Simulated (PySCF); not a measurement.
H₄O₄Zr, SMILES [OH][Zr]([OH])([OH])[OH], multiplicity 1.

The structure is a stationary point at r2SCAN-D4/def2-SVP. The multiplicity is an assumed one; no other spin state was optimised. The isomer is the one that the SMILES or the coordinates give; other isomers of the formula were not compared. The def2 effective core potentials stand for the cores of Zr; spin–orbit coupling is left out. One conformer was computed; it need not be the lowest.

Two levels are set side by side: TDDFT-PBE/def2-SVPD (PySCF) and TDDFT-PBE0/def2-SVPD (PySCF). Vertical, same geometry. The lowest singlet is HOMO→LUMO 100 % with PBE and HOMO−1→LUMO 93 % with the other functional; states are paired by order. Differences are taken from unrounded values.

```json
[
 {"quantity": "lowest singlet excitation (eV)", "TDDFT-PBE0": "7.30"},
 {"quantity": "lowest triplet excitation (TDA) (eV)", "TDDFT-PBE0": "7.12"}
]
```

Task: What does TDDFT-PBE give, and how far is it from TDDFT-PBE0? (An estimate is asked for; the answer gives what the named calculation found.)

Result: 
```csv
quantity,TDDFT-PBE,TDDFT-PBE minus TDDFT-PBE0
lowest singlet excitation (eV),6.21,-1.09
lowest triplet excitation (TDA) (eV),6.12,-0.99
```

Functionals without exact exchange tend to place singlet excitations lower, as here. Differences between two approximate levels are no errors against the true value.

Rough cost on one machine, each run with all the roots and properties that it gave: TDDFT-PBE0 against TDDFT-PBE about 10 times.
